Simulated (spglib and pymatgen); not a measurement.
CeAl$_{3}$Au: one structure

```cif
data_Al6Au2Ce2
_chemical_formula_sum 'Ce2 Al6 Au2'
_space_group_name_H-M_alt 'I4mm'
_space_group_IT_number 107
_space_group_name_Hall 'I 4 -2'
_cell_length_a 4.31773
_cell_length_b 4.31773
_cell_length_c 10.90841
_cell_angle_alpha 90.000
_cell_angle_beta 90.000
_cell_angle_gamma 90.000
loop_
_atom_site_label
_atom_site_type_symbol
_atom_site_symmetry_multiplicity
_atom_site_Wyckoff_symbol
_atom_site_fract_x
_atom_site_fract_y
_atom_site_fract_z
_atom_site_occupancy
Ce1 Ce 2 a 0.00000 0.00000 0.99126 1
Al1 Al 2 a 0.00000 0.00000 0.40144 1
Al2 Al 4 b 0.00000 0.50000 0.25299 1
Au1 Au 2 a 0.00000 0.00000 0.62933 1
```

Task: Which lines does a powder of this crystal give with Cu Kα radiation (λ = 1.54184 Å)?

Result: Simulated powder pattern, Cu Kα, λ = 1.54184 Å (kinematic, ideal powder, no thermal factors, no anomalous dispersion; the 30 strongest lines at most, above 1 %, up to 2θ = 90°):

| 2θ (°) | I/Imax (%) | hkl |
|---|---|---|
| 16.25 | 36 | (002) |
| 22.14 | 46 | (101) |
| 29.25 | 59 | (110) |
| 32.18 | 100 | (103) |
| 33.64 | 53 | (112) |
| 41.84 | 42 | (200) |
| 44.55 | 10.0 | (114) |
| 45.17 | 12 | (202) |
| 46.65 | 33 | (105) |
| 47.84 | 13 | (211) |
| 50.18 | 4.4 | (006) |
| 53.75 | 47 | (213) |
| 59.14 | 15 | (116) |
| 60.66 | 14 | (220) |
| 63.26 | 4.5 | (222) |
| 64.44 | 25 | (215) |
| 67.33 | 7.3 | (206) |
| 68.75 | 11 | (310) |
| 68.86 | 3.9 | (008) |
| 70.35 | 11 | (303) |
| 71.19 | 12 | (312) |
| 76.52 | 6.2 | (118) |
| 78.31 | 3.9 | (314) |
| 79.84 | 6.9 | (305) |
| 80.73 | 2.9 | (321) |
| 82.51 | 4.3 | (226) |
| 82.70 | 4.4 | (109) |
| 83.93 | 9.4 | (208) |
| 85.34 | 13 | (323) |
| 89.84 | 10 | (316) |

The structure is the DFT-relaxed one (GGA, GGA+U or r2SCAN) of Materials Project entry mp-1070063. Worked out with spglib and pymatgen to 0.01 Å.
